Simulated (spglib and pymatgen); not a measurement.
Simulated powder pattern, Cu Kα, λ = 1.54184 Å (kinematic, ideal powder, no thermal factors, no anomalous dispersion; the 14 strongest lines at most, above 1 %, up to 2θ = 90°):

| 2θ (°) | I/Imax (%) |
|---|---|
| 25.54 | 13 |
| 30.05 | 94 |
| 40.92 | 100 |
| 45.02 | 71 |
| 52.48 | 1.6 |
| 55.08 | 17 |
| 55.09 | 17 |
| 62.46 | 27 |
| 65.58 | 7.4 |
| 73.78 | 14 |
| 73.79 | 7.0 |
| 80.26 | 27 |
| 83.08 | 12 |
| 83.10 | 23 |

Problem. Pick the candidate that matches the pattern.
A) Te2Rh3, Cmcm (No. 63), a = 3.7183 Å, b = 12.5262 Å, c = 7.7590 Å, α = β = γ = 90.00°
B) MgTe, F-43m (No. 216), a = b = c = 6.4640 Å, α = β = γ = 90.00°
C) TeRh, P6₃/mmc (No. 194), a = b = 4.0271 Å, c = 5.6937 Å, α = β = 90.00°, γ = 120.00°
D) Te4Rh3, C2/m (No. 12), a = 13.0145 Å, b = 3.9836 Å, c = 6.8501 Å, α = γ = 90.00°, β = 119.02°

Solution. C, TeRh, P6₃/mmc (No. 194), a = b = 4.0271 Å, c = 5.6937 Å, α = β = 90.00°, γ = 120.00°

Other candidates: MgTe, DFT-relaxed, Materials Project mp-13033; Te4Rh3, DFT-relaxed, Materials Project mp-1025159; Te2Rh3, DFT-relaxed, Materials Project mp-1341.

Coordinates from mp-1628 of the Materials Project (computed, not measured). Analysis: spglib and pymatgen, 0.01 Å.
